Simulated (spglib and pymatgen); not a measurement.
Zn3Pd in I4/mmm

```cif
data_Pd2Zn6
_chemical_formula_sum 'Zn6 Pd2'
_space_group_name_H-M_alt 'I4/mmm'
_space_group_IT_number 139
_space_group_name_Hall '-I 4 2'
_cell_length_a 3.71065
_cell_length_b 3.71065
_cell_length_c 8.08596
_cell_angle_alpha 90.000
_cell_angle_beta 90.000
_cell_angle_gamma 90.000
loop_
_atom_site_label
_atom_site_type_symbol
_atom_site_symmetry_multiplicity
_atom_site_Wyckoff_symbol
_atom_site_fract_x
_atom_site_fract_y
_atom_site_fract_z
_atom_site_occupancy
Zn1 Zn 4 d 0.00000 0.50000 0.25000 1
Zn2 Zn 2 b 0.00000 0.00000 0.50000 1
Pd1 Pd 2 a 0.00000 0.00000 0.00000 1
```

**Question.** What layers does a cut along (001) meet, and what is the surface unit cell?

**Answer.** Surface mesh 3.711 Å × 3.711 Å, angle 90.0°, area 13.77 Å². The stacking repeats (up to a lateral shift) every 4.043 Å. Layers (atoms within 0.1 Å grouped), per mesh:

```json
[
 {"layer": "1", "height (Å)": "0.00", "atoms": "Zn2", "gap to next (Å)": "2.02"},
 {"layer": "2", "height (Å)": "2.02", "atoms": "Pd Zn", "gap to next (Å)": "2.02"}
]
```

Coordinates from mp-865357 of the Materials Project (computed, not measured). Analysis: spglib and pymatgen, 0.01 Å.
